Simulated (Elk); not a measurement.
Worked example: self-consistent single point of CaF₂ (Fm-3m, 3 atoms in the cell) in Elk.

Computed with PBEsol, all-electron FP-LAPW, Elk's shipped species files, APW+lo basis with extra local orbitals run with Elk 10.2.4.

```yaml
crystal:
  lattice:
    - [0.00000, 2.76522, 2.76522]
    - [2.76522, 0.00000, 2.76522]
    - [2.76522, 2.76522, 0.00000]
  atoms:
    - { symbol: Ca, position: [0.00000, 0.00000, 0.00000] }
    - { symbol: F, position: [0.25000, 0.25000, 0.25000] }
    - { symbol: F, position: [0.75000, 0.75000, 0.75000] }
```

Reference input (self-consistent single point, DFT, PBE, all-electron FP-LAPW, Elk's shipped species files, APW+lo basis with extra local orbitals): xctype = 20; rgkmax = 7.5; stype = 3; swidth = 0.000367493 Ha; ngridk = 8 8 8; tforce = true; gmaxvr = 18 1/bohr; lmaxapw = 10; lmaxo = 8; nxlo = 2; lorbcnd = true; lradstp = 2. This run's input differs from it in these lines:

```diff
@@ -4,3 +4,3 @@
 xctype
-  20
+  22
```

Output (repeated stretches shortened):

```
│ Self-consistent loop started │
│ Loop number : 1 │
 total energy                :     -886.457378160
│ Loop number : 2 │
 total energy                :     -886.340333346
RMS change in Kohn-Sham potential (target) :   0.7420665048     (  0.1000000000E-05)
Absolute change in total energy (target)   :   0.1170448142     (  0.1000000000E-03)
│ Loop number : 3 │
 total energy                :     -886.042121003
RMS change in Kohn-Sham potential (target) :   0.7033391178     (  0.1000000000E-05)
Absolute change in total energy (target)   :   0.3274735461     (  0.1000000000E-03)
│ Loop number : 4 │
   [... lines left out ...]
Absolute change in total energy (target)   :   0.4210615706E-03 (  0.1000000000E-03)
│ Loop number : 14 │
 total energy                :     -879.039552946
RMS change in Kohn-Sham potential (target) :   0.4455845619E-06 (  0.1000000000E-05)
Absolute change in total energy (target)   :   0.1107310476E-03 (  0.1000000000E-03)
│ Loop number : 15 │
 total energy                :     -879.039547716
RMS change in Kohn-Sham potential (target) :   0.6292628567E-07 (  0.1000000000E-05)
Absolute change in total energy (target)   :   0.3291263374E-04 (  0.1000000000E-03)
Convergence targets achieved

│ Loop number : 16 │

Energies :
 Fermi                       :     0.318714400771E-02
 total energy                :     -879.039546826

Density of states at Fermi energy :   0.2721158045E-06
 (states/Hartree/unit cell)

Estimated indirect band gap :   0.2540495371
 from k-point     21 to k-point      1
Estimated direct band gap   :   0.2633875621
 at k-point      1

Charges :
 core                        :    14.00000000
 valence                     :    24.00000000
 interstitial                :    2.157314842
 muffin-tins (core leakage)
  species :    1 (Ca)
   atom    1                 :    18.02346332     (  0.5071705722E-07)
  species :    2 (F)
   atom    1                 :    8.909610918     (  0.9779221877E-10)
   atom    2                 :    8.909610918     (  0.9779221877E-10)
   [... lines left out ...]
   total force               :    -0.00000000   -0.00000000   -0.00000000
   total magnitude           :     0.00000000
  atom :    2
   Hellmann-Feynman          :    -0.00000000   -0.00000000    0.00000000
   IBS                       :     0.00000000    0.00000000   -0.00000000
   total force               :    -0.00000000    0.00000000    0.00000000
   total magnitude           :     0.00000000
```

The run converged in 16 iterations. The count includes the last loop, which Elk runs after its targets are met. Against the reference run the gap on the mesh goes from 7.097 to 6.913 eV.

The starting cell has typed, rounded lattice constants, without a prior relaxation at this level. Its lattice was rescaled by a random factor within 2.5 % of one. Values depend on the basis (sphere radii, cutoffs, local orbitals), which need not be converged.

Cost on one core of a shared machine: roughly 40 s.
